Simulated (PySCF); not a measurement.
Gas-phase reaction: NbF₅ + 5 ClF → NbCl₅ + 5 F₂

Method: PySCF energies plus ideal-gas RRHO corrections (1 bar). † marks an energy on the PBE0/def2-TZVP geometry and frequencies. CCSD(T) freezes the core. All species are closed-shell singlets. B3LYP is the form with VWN-RPA correlation. Nb: scalar-relativistic def2 core potential, no spin-orbit coupling. CCSD(T) isn't extrapolated to the basis-set limit. The harmonic model lacks anharmonicity and excited electronic states, which grow with temperature; levels with a mode under 35 cm⁻¹ are left out. Soft modes under 120 cm⁻¹ make the harmonic entropy rough for NbF₅, NbCl₅. Warning, large T1 diagnostic: NbCl₅, NbF₅ (CCSD(T)/def2-SVP†).

ΔH° and ΔS° at 298 K: B3LYP/def2-TZVP† 1324 kJ, -22 J/K; BLYP/def2-TZVP† 1285 kJ, -22 J/K; CCSD(T)/def2-SVP† 1187 kJ, -22 J/K; HF/def2-TZVP† 1462 kJ, -22 J/K.

Problem. With the heat capacities included, give log10 K (1 bar) at 500, 1000, 1200, 1600, 1800 K from B3LYP/def2-TZVP†, BLYP/def2-TZVP†, CCSD(T)/def2-SVP†, HF/def2-TZVP†.

Solution. 
| T (K) | B3LYP/def2-TZVP† | BLYP/def2-TZVP† | CCSD(T)/def2-SVP† | HF/def2-TZVP† |
|---|---|---|---|---|
| 500 | -139.5 | -135.4 | -125.1 | -153.9 |
| 1000 | -70.2 | -68.2 | -63.1 | -77.4 |
| 1200 | -58.7 | -57.0 | -52.7 | -64.7 |
| 1600 | -44.3 | -43.0 | -39.8 | -48.8 |
| 1800 | -39.5 | -38.4 | -35.5 | -43.5 |
